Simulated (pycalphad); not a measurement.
Computed with pycalphad from the COST 507 light-alloy database (1999), at 1 atm. The database dates from 1999; later assessments differ in places, in temperatures and in the compounds included. Kinetics are ignored, which matters at the lower temperatures.

Molar enthalpy of Al-2.1Li (at.%) in equilibrium (SER reference):

| T (°C) | H (kJ/mol) | phases |
|---|---|---|
| 827 | 33.60 | liquid |
| 787 | 32.33 | liquid |
| 747 | 31.06 | liquid |
| 707 | 29.80 | liquid |
| 667 | 28.53 | liquid |
| 627 | 16.51 | fcc |
| 587 | 15.21 | fcc |
| 547 | 13.95 | fcc |
| 507 | 12.72 | fcc |
| 467 | 11.51 | fcc |
| 427 | 10.33 | fcc |
| 387 | 9.17 | fcc |
| 347 | 8.03 | fcc |
| 307 | 6.90 | fcc |
| 267 | 5.79 | fcc |
| 227 | 4.70 | fcc |
| 187 | 3.61 | fcc + ALLI |
| 147 | 2.43 | fcc + ALLI |
| 107 | 1.31 | fcc + ALLI |

Cooling from 667 °C to 627 °C, across the freezing range, releases 12.0 kJ/mol, or 452 J/g. The slope is 32 J/(mol K) in the liquid and 32 J/(mol K) just below the solidus, where it includes any heat of precipitation. Liquidus 661 °C, solidus 661 °C. Changes were sought between steps of 40 K, so a narrower field can be missed.

Database names, with the compositions (at.%) that they take in these runs: ALLI: Al 52 Li 47.
